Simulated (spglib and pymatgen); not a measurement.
# Gd3Si2S8Br structure problem

```yaml
crystal:
  lattice:
    - [7.87584, -3.79576, 0.00000]
    - [7.87584, 3.79576, 0.00000]
    - [-1.77407, 0.00000, 10.71615]
  atoms:
    - { symbol: Gd, position: [0.07510, 0.32310, 0.18060] }
    - { symbol: Gd, position: [0.67690, 0.92490, 0.31940] }
    - { symbol: Gd, position: [0.92490, 0.67690, 0.81940] }
    - { symbol: Gd, position: [0.32310, 0.07510, 0.68060] }
    - { symbol: Gd, position: [0.37100, 0.62900, 0.25000] }
    - { symbol: Gd, position: [0.62900, 0.37100, 0.75000] }
    - { symbol: Si, position: [0.69400, 0.62060, 0.52400] }
    - { symbol: Si, position: [0.37940, 0.30600, 0.97600] }
    - { symbol: Si, position: [0.30600, 0.37940, 0.47600] }
    - { symbol: Si, position: [0.62060, 0.69400, 0.02400] }
    - { symbol: S, position: [0.89780, 0.38640, 0.64070] }
    - { symbol: S, position: [0.61360, 0.10220, 0.85930] }
    - { symbol: S, position: [0.10220, 0.61360, 0.35930] }
    - { symbol: S, position: [0.38640, 0.89780, 0.14070] }
    - { symbol: S, position: [0.71670, 0.84930, 0.58710] }
    - { symbol: S, position: [0.15070, 0.28330, 0.91290] }
    - { symbol: S, position: [0.28330, 0.15070, 0.41290] }
    - { symbol: S, position: [0.84930, 0.71670, 0.08710] }
    - { symbol: S, position: [0.39980, 0.73380, 0.53510] }
    - { symbol: S, position: [0.26620, 0.60020, 0.96490] }
    - { symbol: S, position: [0.60020, 0.26620, 0.46490] }
    - { symbol: S, position: [0.73380, 0.39980, 0.03510] }
    - { symbol: S, position: [0.74000, 0.55000, 0.33030] }
    - { symbol: S, position: [0.45000, 0.26000, 0.16970] }
    - { symbol: S, position: [0.26000, 0.45000, 0.66970] }
    - { symbol: S, position: [0.55000, 0.74000, 0.83030] }
    - { symbol: Br, position: [0.01390, 0.98610, 0.75000] }
    - { symbol: Br, position: [0.98610, 0.01390, 0.25000] }
```

Give it as an XYZ file.


```xyz
28
Lattice="7.8758 -3.7958 0.0000 7.8758 3.7958 0.0000 -1.7741 0.0000 10.7162" Properties=species:S:1:pos:R:3 pbc="T T T"
Gd     2.8158     0.9413     1.9353
Gd    12.0489     0.9413     3.4227
Gd    11.1619    -0.9413     8.7808
Gd     1.9287    -0.9413     7.2934
Gd     7.4323     0.9793     2.6790
Gd     6.5453    -0.9793     8.0371
Si     9.4240    -0.2786     5.6153
Si     3.6666    -0.2786    10.4590
Si     4.5536     0.2786     5.1009
Si    10.3110     0.2786     0.2572
S      8.9775    -1.9412     6.8658
S      4.1131    -1.9412     9.2084
S      5.0001     1.9412     3.8503
S      9.8645     1.9412     1.5078
S     11.2920     0.5033     6.2915
S      1.7986     0.5033     9.7828
S      2.6856    -0.5033     4.4247
S     12.1790    -0.5033     0.9334
S      7.9787     1.2678     5.7342
S      5.1118     1.2678    10.3400
S      5.9989    -1.2678     4.9819
S      8.8658    -1.2678     0.3761
S      9.5739    -0.7212     3.5395
S      5.2908    -0.7212     1.8185
S      4.4038     0.7212     7.1766
S      8.6868     0.7212     8.8976
Br     6.5453     3.6902     8.0371
Br     7.4323    -3.6902     2.6790
```

Structure: Materials Project mp-1194050, relaxed with DFT. Worked out with spglib and pymatgen to 0.01 Å.
